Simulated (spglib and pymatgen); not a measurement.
A powder of SmOs₂ is hexagonal.

Simulated powder pattern, Cu Kα, λ = 1.54184 Å (kinematic, ideal powder, no thermal factors, no anomalous dispersion; the 18 strongest lines at most, above 1 %, up to 2θ = 90°):

| 2θ (°) | I/Imax (%) |
|---|---|
| 19.30 | 12 |
| 33.76 | 20 |
| 35.55 | 67 |
| 39.33 | 100 |
| 39.78 | 26 |
| 40.48 | 96 |
| 44.17 | 29 |
| 44.58 | 16 |
| 49.84 | 9.5 |
| 61.56 | 24 |
| 64.14 | 24 |
| 65.58 | 35 |
| 67.98 | 13 |
| 71.02 | 30 |
| 75.27 | 16 |
| 82.02 | 12 |
| 84.62 | 19 |
| 85.07 | 12 |

Task: Index the lines and give the lattice centring and cell parameters.

Result: Centring P, a = 5.309 Å, b = 5.309 Å, c = 9.064 Å, α = 90.00°, β = 90.00°, γ = 120.00°. Lines: 19.30° (1 0 -1 0), 33.76° (1 1 -2 0), 35.55° (1 0 -1 3), 39.33° (1 1 -2 2), 39.78° (0004), 40.48° (2 0 -2 1), 44.17° (2 0 -2 2), 44.58° (1 0 -1 4), 49.84° (2 0 -2 3), 61.56° (2 1 -3 3), 64.14° (3 0 -3 2), 65.58° (2 0 -2 5), 67.98° (2 1 -3 4), 71.02° (2 2 -4 0), 75.27° (2 0 -2 6), 82.02° (3 1 -4 3), 84.62° (2 2 -4 4), 85.07° (4 0 -4 1). The structure behind the pattern has space group P6₃/mmc (No. 194); the lines alone need not fix it.

Structure: Materials Project mp-570007, relaxed with DFT. Worked out with spglib and pymatgen to 0.01 Å.
